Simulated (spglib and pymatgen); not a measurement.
Space group C2/m (No. 12); a = 6.711 Å, b = 4.033 Å, c = 6.509 Å, α = γ = 90.00°, β = 97.87°

```json
[
 {"atom": "Nd", "site": "4i", "symmetry": "m", "x": "0.1985", "y": "0.0000", "z": "0.2312"},
 {"atom": "O", "site": "4i", "symmetry": "m", "x": "0.3477", "y": "0.5000", "z": "0.1417"},
 {"atom": "O", "site": "4i", "symmetry": "m", "x": "0.4220", "y": "0.0000", "z": "0.5721"}
]
```

Task: Which reflections appear in the electron diffraction pattern down [010]?

Result: one of each Friedel pair, out to 0.71 1/Å (kinematic intensities, thin crystal, no double diffraction; above 0.5 % of the strongest):

```
hkl     g (1/Å)  d (Å)  I (%)
------  -------  -----  -----
001       0.155  6.448    1.8
200       0.301  3.324     75
002       0.310  3.224    100
2 0 -1    0.319  3.134     10
201       0.357  2.802     59
2 0 -2    0.401  2.491     38
202       0.461  2.170     75
003       0.465  2.149     22
2 0 -3    0.518  1.929    1.5
203       0.588  1.702     27
4 0 -1    0.600  1.665     23
004       0.620  1.612     16
4 0 -2    0.638  1.567     10
401       0.642  1.559     21
2 0 -4    0.651  1.535     37
4 0 -3    0.708  1.412     44
```

Structure: Materials Project mp-31049, relaxed with DFT. (spglib and pymatgen; tolerance 0.01 Å.)
